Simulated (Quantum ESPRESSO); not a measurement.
Quantum ESPRESSO 7.5, DFT, PBE, plane waves, SSSP 1.1.2 efficiency PBE: rock-salt MgO, atoms displaced (Mg8O8), 16 atoms. Basis and mesh were picked for this test and aren't claimed converged.

| Item | Result |
|---|---|
| cell | 5.96, 5.96, 5.96 Å; 60, 60, 60° |
| distance to the nearest atom | 2.01 to 2.08 Å |
| task | scf |
| k mesh | 6×6×6 |
| ecutwfc | 45 Ry |
| ecutrho | 360 Ry |
| occupations | fixed |
| conv_thr | 1.6e-08 Ry |
| tprnfor | true |
| tstress | false |
| diagonalization | david (default) |
| mixing_mode | plain (default) |
| mixing_beta | 0.7 (default) |
| mixing_ndim | 8 (default) |
| k-points computed | 112 |
| bands | 32 |
| electrons | 64 |
| G-vectors of the density | 115921 |
| FFT grid | 72×72×72 |

Machine: one whole node, Intel Xeon 6 (Granite Rapids), 96 cores on 1 socket, 2 hardware threads a core, 3 L3 cache groups, 3 NUMA nodes.

Each set of copies ran two to five times on the otherwise empty node; times are medians from launch to the last exit. Processes are pinned to neighbouring cores unless said otherwise. The times hold for this build (conda-forge: Open MPI 5.0, OpenMP, OpenBLAS 0.3.34 (pthreads), FFTW, ScaLAPACK, ELPA). Scratch files lie in a memory file system.

Ways to fill 96 cores (the node offers 665 GiB):
- 4 copies of 24 ranks, -nk 24
- 96 ranks, -nk 32
- 2 copies of 48 ranks, -nk 24

Problem. For throughput over a long queue of such jobs, how should the node be filled?

Solution. 4 copies of 24 ranks, -nk 24: 540 jobs an hour. At the low end 96 ranks, -nk 32 gives 390. The best is the narrowest job tried, and narrower ones have no timing here. One job is done soonest with 96 ranks, -nk 32 (9.3 s against 27 s). Alone on the node, 24 ranks takes 24 s; beside 3 other copies 27 s.

```json
[
 {"way": "4 copies of 24 ranks, -nk 24", "time till all copies end": "27 s", "jobs an hour": "540", "memory in all, scratch files included": "11 GiB"},
 {"way": "2 copies of 48 ranks, -nk 24", "time till all copies end": "16 s", "jobs an hour": "460", "memory in all, scratch files included": "7.1 GiB"},
 {"way": "96 ranks, -nk 32", "time till all copies end": "9.3 s", "jobs an hour": "390", "memory in all, scratch files included": "4.4 GiB"}
]
```

8 planned settings were not run, for want of time.
